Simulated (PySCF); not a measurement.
Gas-phase reaction: 3 GeHF₃ → 2 GeF₃ + F₂ + GeH₃F

Energies from PySCF (xtb for GFN2), thermal terms from the rigid-rotor harmonic-oscillator model, ideal gas at 1 bar. † marks an energy on the PBE0/def2-TZVP geometry and frequencies; other levels use their own. MP2 and CCSD(T) freeze the core. 6-31G* has spherical d functions here. Open shells (unrestricted): GeF₃ (multiplicity 2); the rest are closed-shell singlets. GFN2 has no spin-polarisation term. B3LYP is the form with VWN-RPA correlation. Ge: all electrons, no relativistic terms. GeHF₃, GeF₃: computed as isolated molecules; such fragments, hydroxides, amides, oligomers or adducts are transient or little studied in the gas. MP2 isn't extrapolated to the basis-set limit; its ΔH°(298 K) is 992.7 kJ in def2-SVP and 1010.0 kJ in def2-TZVPP. CCSD(T) isn't extrapolated to the basis-set limit; its ΔH°(298 K) is 952.8 kJ in def2-SVP and 973.6 kJ in def2-TZVPP. The harmonic model lacks anharmonicity and excited electronic states, which grow with temperature; levels with a mode under 35 cm⁻¹ are left out.

| level | ΔE electronic, kJ | ΔH°(298 K), kJ | ΔS°(298 K), J/K | ΔG°(2500 K), kJ |
|---|---|---|---|---|
| B3LYP/6-31G* | 896 | 887 | 171 | 484 |
| B3LYP/def2-TZVP† | 918 | 910 | 170 | 512 |
| CCSD(T)/def2-TZVPP† | 982 | 974 | 170 | 576 |
| GFN2-xTB | 708 | 701 | 188 | 259 |
| HF/6-31G* | 944 | 935 | 171 | 533 |
| MP2/def2-TZVPP† | 1018 | 1010 | 170 | 613 |
| PBE/def2-TZVP† | 880 | 872 | 170 | 475 |
| PBE0/def2-SVP† | 930 | 922 | 170 | 525 |
| r2SCAN/def2-TZVP† | 934 | 926 | 170 | 529 |
| ωB97M-V/def2-TZVP† | 951 | 943 | 170 | 546 |
ΔH° is lowest at GFN2-xTB and highest at MP2/def2-TZVPP†. No reference value is set beside these.
